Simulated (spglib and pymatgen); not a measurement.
The cell below is in an arbitrary setting: basis, origin, orientation and order of atoms are not standard.

```
Ba3Li2V2Cl4O7
1.0
   15.12988     5.50701     2.79595
    8.13143     8.55435   -12.31667
    6.49596     5.45328     1.86505
Ba Cl Li O V
6 8 4 14 4
Direct
  0.27558   0.05443   0.78784
  0.90968   0.77423   0.06804
  0.27558   0.55443   0.28784
  0.63968   0.78043   0.06184
  0.64148   0.33463   0.50764
  0.91148   0.32843   0.51384
  0.46488   0.43403   0.40824
  0.08628   0.67483   0.16744
  0.77738   0.93863   0.90364
  0.77378   0.17023   0.67204
  0.46088   0.67423   0.16804
  0.09028   0.43463   0.40764
  0.89278   0.55313   0.28914
  0.65838   0.55573   0.28654
  0.07758   0.93773   0.90454
  0.27558   0.55443   0.78784
  0.77558   0.55443   0.78784
  0.47358   0.17113   0.67114
  0.04518   0.37723   0.93124
  0.18848   0.23323   0.60904
  0.36268   0.87563   0.96664
  0.50598   0.73163   0.64444
  0.26978   0.22013   0.15054
  0.03978   0.73163   0.57684
  0.75298   0.88873   0.48194
  0.10608   0.06693   0.77534
  0.44508   0.04193   0.80034
  0.36398   0.23633   0.60594
  0.51138   0.37723   0.99884
  0.28138   0.88873   0.42514
  0.79818   0.22013   0.09374
  0.18718   0.87253   0.96974
  0.46428   0.92723   0.91504
  0.27938   0.30613   0.53614
  0.08688   0.18163   0.66064
  0.27178   0.80273   0.03954
```

Question: Reduce this cell to its standard setting and name the space group.

Answer: Monoclinic, point group 2/m, Pearson symbol mS72; the primitive cell holds 36 atoms. Sites, in one of the equivalent choices of origin:

Space group C2/m (No. 12); a = 16.3419 Å, b = 5.8821 Å, c = 14.6086 Å, α = 90.00°, β = 90.52°, γ = 90.00°

```json
[
 {"atom": "Ba", "site": "4i", "symmetry": "m", "x": "0.1359", "y": "0.0000", "z": "0.7260"},
 {"atom": "Ba", "site": "4i", "symmetry": "m", "x": "0.1341", "y": "0.0000", "z": "0.2802"},
 {"atom": "Ba", "site": "2d", "symmetry": "2/m", "x": "0.0000", "y": "0.5000", "z": "0.5000"},
 {"atom": "Ba", "site": "2b", "symmetry": "2/m", "x": "0.0000", "y": "0.5000", "z": "0.0000"},
 {"atom": "Li", "site": "4f", "symmetry": "-1", "x": "0.2500", "y": "0.2500", "z": "0.5000"},
 {"atom": "Li", "site": "4i", "symmetry": "m", "x": "0.3020", "y": "0.0000", "z": "0.1167"},
 {"atom": "V", "site": "4i", "symmetry": "m", "x": "0.4962", "y": "0.0000", "z": "0.2517"},
 {"atom": "V", "site": "4i", "symmetry": "m", "x": "0.1887", "y": "0.5000", "z": "0.1272"},
 {"atom": "Cl", "site": "4i", "symmetry": "m", "x": "0.0018", "y": "0.0000", "z": "0.1158"},
 {"atom": "Cl", "site": "4i", "symmetry": "m", "x": "0.3147", "y": "0.0000", "z": "0.6198"},
 {"atom": "Cl", "site": "4i", "symmetry": "m", "x": "0.1172", "y": "0.0000", "z": "0.5013"},
 {"atom": "Cl", "site": "4i", "symmetry": "m", "x": "0.3107", "y": "0.0000", "z": "0.3796"},
 {"atom": "O", "site": "8j", "symmetry": "1", "x": "0.0027", "y": "0.2669", "z": "0.6772"},
 {"atom": "O", "site": "4i", "symmetry": "m", "x": "0.0871", "y": "0.5000", "z": "0.1788"},
 {"atom": "O", "site": "4i", "symmetry": "m", "x": "0.4116", "y": "0.0000", "z": "0.1819"},
 {"atom": "O", "site": "8j", "symmetry": "1", "x": "0.2416", "y": "0.2642", "z": "0.1657"},
 {"atom": "O", "site": "4i", "symmetry": "m", "x": "0.1695", "y": "0.5000", "z": "0.0125"}
]
```

The structure is the DFT-relaxed one (GGA, GGA+U or r2SCAN) of Materials Project entry mp-581188. Analysis: spglib and pymatgen, 0.01 Å.
